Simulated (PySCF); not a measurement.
Gas-phase reaction: 2 Si₂H₅ + 2 SiH₄ ⇌ 3 Si₂H₆

Energies from PySCF, thermal terms from the rigid-rotor harmonic-oscillator model, ideal gas at 1 bar. † marks an energy on the PBE0/def2-TZVP geometry and frequencies; other levels use their own. MP2 freezes the core. Open shells (unrestricted): Si₂H₅ (multiplicity 2); the rest are closed-shell singlets. Si₂H₅: computed as isolated molecules; such fragments, hydroxides, amides, oligomers or adducts are transient or little studied in the gas. MP2 isn't extrapolated to the basis-set limit.

MP2/def2-SVP† gives ΔH°(298 K) = -271 kJ.

Task: What do PBE0/def2-TZVP, PBE0/def2-SVP†, PBE/def2-TZVP† give?

Result: PBE0/def2-TZVP: -282 kJ; PBE0/def2-SVP†: -283 kJ; PBE/def2-TZVP†: -280 kJ. For scale, ΔH°(298 K) is -271 kJ at this level, -298 kJ at ωB97M-V/def2-TZVP†, and runs from -325 to -207 kJ over the 19 levels computed.
